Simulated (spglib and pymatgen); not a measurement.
# Nd₂ZnSb₄ in P-4m2

```cif
data_Nd2Sb4Zn
_chemical_formula_sum 'Nd2 Zn1 Sb4'
_space_group_name_H-M_alt 'P-4m2'
_space_group_IT_number 115
_space_group_name_Hall 'P -4 -2'
_cell_length_a 4.37719
_cell_length_b 4.37719
_cell_length_c 10.13744
_cell_angle_alpha 90.000
_cell_angle_beta 90.000
_cell_angle_gamma 90.000
loop_
_atom_site_label
_atom_site_type_symbol
_atom_site_symmetry_multiplicity
_atom_site_Wyckoff_symbol
_atom_site_fract_x
_atom_site_fract_y
_atom_site_fract_z
_atom_site_occupancy
Nd1 Nd 2 g 0.00000 0.50000 0.24937 1
Zn1 Zn 1 c 0.50000 0.50000 0.50000 1
Sb1 Sb 2 g 0.50000 0.00000 0.34994 1
Sb2 Sb 1 b 0.50000 0.50000 0.00000 1
Sb3 Sb 1 a 0.00000 0.00000 0.00000 1
```

Problem. How many optical modes are there at Γ, of which symmetry, and which show in IR and Raman spectra?

Solution. Point group -42m, 7 atoms in the primitive cell, 21 modes. Γ = 2A1 + 5B2 + 7E. Acoustic: B2 + E. IR active: 4B2 + 6E. Raman active: 2A1 + 4B2 + 6E. Silent: none. (Labels as in phonopy's character tables, standard setting.)

Coordinates from mp-1220245 of the Materials Project (computed, not measured). (spglib and pymatgen; tolerance 0.01 Å.)
